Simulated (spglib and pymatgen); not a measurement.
Space group P-1 (No. 2); a = 7.0903 Å, b = 7.1162 Å, c = 8.0856 Å, α = 95.22°, β = 102.41°, γ = 90.45°

| atom | site | symmetry | x | y | z |
|---|---|---|---|---|---|
| Na | 2i | 1 | 0.2545 | 0.3402 | 0.5513 |
| Ca | 2i | 1 | 0.4055 | 0.8579 | 0.1462 |
| Ca | 2i | 1 | 0.0836 | 0.1429 | 0.8462 |
| Si | 2i | 1 | 0.7346 | 0.1442 | 0.4495 |
| Si | 2i | 1 | 0.0487 | 0.6557 | 0.7863 |
| Si | 2i | 1 | 0.4000 | 0.3359 | 0.2179 |
| H | 2i | 1 | 0.6382 | 0.5308 | 0.1664 |
| O | 2i | 1 | 0.0907 | 0.7279 | 0.6054 |
| O | 2i | 1 | 0.5329 | 0.2709 | 0.3983 |
| O | 2i | 1 | 0.1894 | 0.3848 | 0.2629 |
| O | 2i | 1 | 0.8950 | 0.1770 | 0.0589 |
| O | 2i | 1 | 0.3865 | 0.1732 | 0.0623 |
| O | 2i | 1 | 0.1565 | 0.4585 | 0.8194 |
| O | 2i | 1 | 0.2133 | 0.8716 | 0.3480 |
| O | 2i | 1 | 0.2966 | 0.0550 | 0.6702 |
| O | 2i | 1 | 0.4943 | 0.5397 | 0.1865 |

Question: List the spots of the zero-order Laue zone for the beam along [112].

Answer: one of each Friedel pair, out to 0.82 1/Å (kinematic intensities, thin crystal, no double diffraction; above 0.5 % of the strongest):

```json
[
 {"hkl": "1 1 -1", "g (1/Å)": "0.216", "d (Å)": "4.624", "I (%)": "3.6"},
 {"hkl": "2 0 -1", "g (1/Å)": "0.289", "d (Å)": "3.455", "I (%)": "5.2"},
 {"hkl": "0 2 -1", "g (1/Å)": "0.298", "d (Å)": "3.351", "I (%)": "100"},
 {"hkl": "2 -2 0", "g (1/Å)": "0.398", "d (Å)": "2.511", "I (%)": "3.9"},
 {"hkl": "2 2 -2", "g (1/Å)": "0.432", "d (Å)": "2.312", "I (%)": "12"},
 {"hkl": "3 -1 -1", "g (1/Å)": "0.447", "d (Å)": "2.236", "I (%)": "1.2"},
 {"hkl": "1 -3 1", "g (1/Å)": "0.459", "d (Å)": "2.179", "I (%)": "1.1"},
 {"hkl": "1 3 -2", "g (1/Å)": "0.482", "d (Å)": "2.076", "I (%)": "9.5"},
 {"hkl": "0 4 -2", "g (1/Å)": "0.597", "d (Å)": "1.675", "I (%)": "19"},
 {"hkl": "3 -3 0", "g (1/Å)": "0.597", "d (Å)": "1.674", "I (%)": "8.0"},
 {"hkl": "4 -2 -1", "g (1/Å)": "0.629", "d (Å)": "1.590", "I (%)": "5.9"},
 {"hkl": "2 -4 1", "g (1/Å)": "0.642", "d (Å)": "1.559", "I (%)": "4.1"},
 {"hkl": "4 2 -3", "g (1/Å)": "0.673", "d (Å)": "1.487", "I (%)": "8.8"},
 {"hkl": "5 -1 -2", "g (1/Å)": "0.727", "d (Å)": "1.376", "I (%)": "1.6"},
 {"hkl": "5 1 -3", "g (1/Å)": "0.751", "d (Å)": "1.332", "I (%)": "10"},
 {"hkl": "5 -3 -1", "g (1/Å)": "0.819", "d (Å)": "1.221", "I (%)": "6.2"}
]
```

Coordinates from mp-23792 of the Materials Project (computed, not measured). (spglib and pymatgen; tolerance 0.01 Å.)
